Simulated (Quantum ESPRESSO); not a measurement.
Quick settings and what they miss: Ti₃AlN (Pm-3m, 5 atoms in the cell)

Self-consistent single point.

```xyz
5
Lattice="4.1631 0.0000 0.0000 0.0000 4.1631 0.0000 0.0000 0.0000 4.1631" Properties=species:S:1:pos:R:3 pbc="T T T"
Ti     2.0816     0.0000     2.0816
Ti     0.0000     2.0816     2.0816
Ti     2.0816     2.0816     0.0000
Al     0.0000     0.0000     0.0000
N      2.0816     2.0816     2.0816
```

Method of the run: PBEsol, PseudoDojo standard norm-conserving (PBESOL) pseudopotentials (plane waves; Quantum ESPRESSO 7.5).

Base settings: ecutwfc = 85 Ry; occupations = smearing; smearing = cold; degauss = 0.0073499 Ry; potentials = {Ti: Ti.upf, Al: Al.upf, N: N.upf}; K_POINTS = automatic 11 11 11 0 0 0; conv_thr = 1e-09 Ry; mixing_beta = 0.3.

Tight run (finer mesh or higher cutoff; not a proven limit): ecutwfc: 85 Ry → 119 Ry; conv_thr: 1e-09 Ry → 7.3e-11 Ry; K_POINTS: automatic 11 11 11 0 0 0 → automatic 15 15 15 0 0 0. It gave Fermi level (on the code's own zero) 12.61 eV; pressure -8.71 GPa.

Quick runs, as changes from the base:
- A: the base itself
- B: ecutwfc: 85 Ry → 42 Ry; K_POINTS: automatic 11 11 11 0 0 0 → automatic 8 8 8 0 0 0
- C: ecutwfc: 85 Ry → 59 Ry; smearing: cold → fd; degauss: 0.0073499 Ry → 0.019992 Ry; K_POINTS: automatic 11 11 11 0 0 0 → automatic 4 4 4 0 0 0; potentials: PseudoDojo standard norm-conserving (LDA) [LDA (PW92)]
- D: ecutwfc: 85 Ry → 42 Ry; degauss: 0.0073499 Ry → 0.0147 Ry; K_POINTS: automatic 11 11 11 0 0 0 → automatic 4 4 4 0 0 0
- E: ecutwfc: 85 Ry → 68 Ry; conv_thr: 1e-09 Ry → 7.3e-05 Ry; K_POINTS: automatic 11 11 11 0 0 0 → automatic 6 6 6 0 0 0
- F: ecutwfc: 85 Ry → 51 Ry; smearing: cold → gauss; degauss: 0.0073499 Ry → 0.0147 Ry; K_POINTS: automatic 11 11 11 0 0 0 → automatic 6 6 6 1 1 1

Energies are extrapolated to zero smearing width, which holds to low order in the width alone (under cold and Methfessel-Paxton smearing the free energy itself is taken).

Dashes: energy of C, another energy zero; time of C, D, F, under 30 s; pressure of E, not trusted under this conv_thr with d or f elements.

† marks runs with another functional, U, potentials or spin treatment: their distance from the tight run is not a convergence error alone.

The count of work is k-points × plane waves × bands × iterations; it is no time. Core times come from one kind of shared machine and are given to one figure; runs under 30 s give none.

The starting cell comes from a database of computed structures (which also holds hypothetical and non-ambient phases and stackings), without a prior relaxation at this level. Its lattice was rescaled by a random factor within 2.5 % of one. Spin polarisation is off, so a magnetic state, if there is one, cannot be reached. In the base run, with a pressure of about -9 GPa the cell is away from its equilibrium volume at this level.

```tsv
run	energy less tight (meV/atom)	pressure less tight (GPa)	count of work / tight	core time / tight (rough)
A	0.5	0.00	0.25	0.3
B	1364.3	-59.31	0.049	0.04
C†	–	-10.28	0.021	–
D	1362.5	-59.08	0.016	–
E	12.4	–	0.027	0.03
F	349.4	-22.16	0.016	–
```

Among the runs at the tight run's level, the energy misses run from 0.5 to 1364.3 meV/atom.
